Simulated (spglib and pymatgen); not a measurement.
## Hg4Pt: a form to analyse

Data:

```cif
data_Hg4Pt
_chemical_formula_sum 'Hg4 Pt1'
_space_group_name_H-M_alt 'P 1'
_space_group_IT_number 1
_cell_length_a 5.45938
_cell_length_b 5.45938
_cell_length_c 5.45938
_cell_angle_alpha 109.471
_cell_angle_beta 109.471
_cell_angle_gamma 109.471
loop_
_space_group_symop_operation_xyz
  'x, y, z'
loop_
_atom_site_label
_atom_site_type_symbol
_atom_site_fract_x
_atom_site_fract_y
_atom_site_fract_z
_atom_site_occupancy
Hg1 Hg 0.00000 0.00000 0.50000 1
Hg2 Hg 0.00000 0.50000 0.00000 1
Hg3 Hg 0.50000 0.50000 0.50000 1
Hg4 Hg 0.50000 0.00000 0.00000 1
Pt1 Pt 0.00000 0.00000 0.00000 1
```

Task: Reduce this cell to its standard setting and name the space group.

Result: Cubic, point group m-3m, Pearson symbol cI10; the primitive cell holds 5 atoms. Sites, in one of the equivalent choices of origin:

Space group Im-3m (No. 229); a = 6.3040 Å, b = 6.3040 Å, c = 6.3040 Å, α = 90.00°, β = 90.00°, γ = 90.00°

```csv
atom,site,symmetry,x,y,z
Hg,8c,.-3m,0.2500,0.2500,0.2500
Pt,2a,m-3m,0.0000,0.0000,0.0000
```

Coordinates from mp-936 of the Materials Project (computed, not measured). Worked out with spglib and pymatgen to 0.01 Å.
